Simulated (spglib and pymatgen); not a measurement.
Space group P1 (No. 1); a = 8.472 Å, b = 8.481 Å, c = 8.482 Å, α = 104.03°, β = 104.14°, γ = 104.13°

| atom | site | symmetry | x | y | z |
|---|---|---|---|---|---|
| K | 1a | 1 | 0.7036 | 0.0871 | 0.4004 |
| K | 1a | 1 | 0.2961 | 0.5993 | 0.9135 |
| Li | 1a | 1 | 0.5664 | 0.5664 | 0.5646 |
| Ta | 1a | 1 | 0.3513 | 0.1607 | 0.0357 |
| Ta | 1a | 1 | 0.0373 | 0.3539 | 0.1631 |
| Ta | 1a | 1 | 0.9704 | 0.8436 | 0.6519 |
| Ta | 1a | 1 | 0.1613 | 0.0361 | 0.3534 |
| Ta | 1a | 1 | 0.6543 | 0.9719 | 0.8458 |
| Ta | 1a | 1 | 0.8451 | 0.6525 | 0.9716 |
| P | 1a | 1 | 0.7237 | 0.4996 | 0.2751 |
| P | 1a | 1 | 0.2752 | 0.7240 | 0.4990 |
| P | 1a | 1 | 0.4992 | 0.2756 | 0.7236 |
| O | 1a | 1 | 0.9740 | 0.5009 | 0.0290 |
| O | 1a | 1 | 0.0013 | 0.8479 | 0.1537 |
| O | 1a | 1 | 0.7087 | 0.5817 | 0.1310 |
| O | 1a | 1 | 0.2083 | 0.3147 | 0.0654 |
| O | 1a | 1 | 0.8687 | 0.4184 | 0.2906 |
| O | 1a | 1 | 0.5526 | 0.3568 | 0.2379 |
| O | 1a | 1 | 0.7548 | 0.6356 | 0.4493 |
| O | 1a | 1 | 0.3146 | 0.0661 | 0.2084 |
| O | 1a | 1 | 0.2924 | 0.8702 | 0.4203 |
| O | 1a | 1 | 0.2361 | 0.5519 | 0.3579 |
| O | 1a | 1 | 0.0633 | 0.2050 | 0.3107 |
| O | 1a | 1 | 0.0250 | 0.9701 | 0.4971 |
| O | 1a | 1 | 0.7893 | 0.9296 | 0.6839 |
| O | 1a | 1 | 0.4486 | 0.7526 | 0.6366 |
| O | 1a | 1 | 0.1327 | 0.7105 | 0.5836 |
| O | 1a | 1 | 0.9315 | 0.6880 | 0.7926 |
| O | 1a | 1 | 0.3588 | 0.2364 | 0.5507 |
| O | 1a | 1 | 0.6346 | 0.4506 | 0.7542 |
| O | 1a | 1 | 0.5823 | 0.1317 | 0.7081 |
| O | 1a | 1 | 0.6838 | 0.7893 | 0.9289 |
| O | 1a | 1 | 0.4198 | 0.2931 | 0.8696 |
| O | 1a | 1 | 0.8477 | 0.1539 | 0.0022 |
| O | 1a | 1 | 0.1540 | 0.0003 | 0.8477 |
| O | 1a | 1 | 0.4991 | 0.0271 | 0.9719 |

Primitive lattice vectors (Å):
```
 8.4720   0.0000   0.0000
-2.0708   8.2242   0.0000
-2.0724  -2.6425   7.7893
```

Problem. Give the reciprocal lattice vectors (with 2π) and the volume of the Brillouin zone.

Solution. rows in 1/Å:
```
0.7416  0.1867  0.2607
0.0000  0.7640  0.2592
0.0000  0.0000  0.8066
```

Zone volume 0.4570 Å⁻³.

Problem. How many irreducible k-points remain of a Γ-centred 6×6×6 mesh, with time reversal?

Solution. 112 of 216.

The structure is the DFT-relaxed one (GGA, GGA+U or r2SCAN) of Materials Project entry mp-684817. By spglib and pymatgen, symprec 0.01 Å.
